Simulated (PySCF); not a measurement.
Gas-phase reaction: 2 GaH3.NH3 ⇌ Ga2H6 + 3 H2 + N2

Method: PySCF energies plus ideal-gas RRHO corrections (1 bar). † marks an energy on the PBE0/def2-TZVP geometry and frequencies. MP2 freezes the core. All species are closed-shell singlets. B3LYP is the form with VWN-RPA correlation. Ga: all electrons, no relativistic terms. Adducts (GaH3.NH3) have no counterpoise correction, and HF, PBE, BLYP, B3LYP and PBE0 lack dispersion. GaH3.NH3, Ga2H6: computed as isolated molecules; such fragments, hydroxides, amides, oligomers or adducts are transient or little studied in the gas. MP2 isn't extrapolated to the basis-set limit; its ΔH°(298 K) is 161.7 kJ in def2-SVP and 153.4 kJ in def2-TZVPP. The harmonic model lacks anharmonicity and excited electronic states, which grow with temperature; levels with a mode under 35 cm⁻¹ are left out. Soft modes under 120 cm⁻¹ make the harmonic entropy rough for GaH3.NH3.

ΔH° and ΔS° at 298 K: B3LYP/def2-TZVP† 148 kJ, 312 J/K; HF/def2-TZVP† 140 kJ, 312 J/K; MP2/def2-SVP† 162 kJ, 312 J/K; PBE0/def2-QZVP† 202 kJ, 312 J/K; ωB97X-V/def2-TZVP† 170 kJ, 312 J/K.

### Question
With the heat capacities included, give log10 K (1 bar) at 500, 600, 1400, 1600, 1800 K from B3LYP/def2-TZVP†, HF/def2-TZVP†, MP2/def2-SVP†, PBE0/def2-QZVP†, ωB97X-V/def2-TZVP†.

### Answer
```
T (K)  B3LYP/def2-TZVP†  HF/def2-TZVP†  MP2/def2-SVP†  PBE0/def2-QZVP†  ωB97X-V/def2-TZVP†
-----  ----------------  -------------  -------------  ---------------  ------------------
500                 1.1            1.9           -0.4             -4.6                -1.2
600                 3.8            4.4            2.6             -0.9                 1.9
1400               11.7           11.9           11.1              9.6                10.8
1600               12.4           12.6           11.9             10.6                11.7
1800               12.9           13.1           12.5             11.4                12.3
```
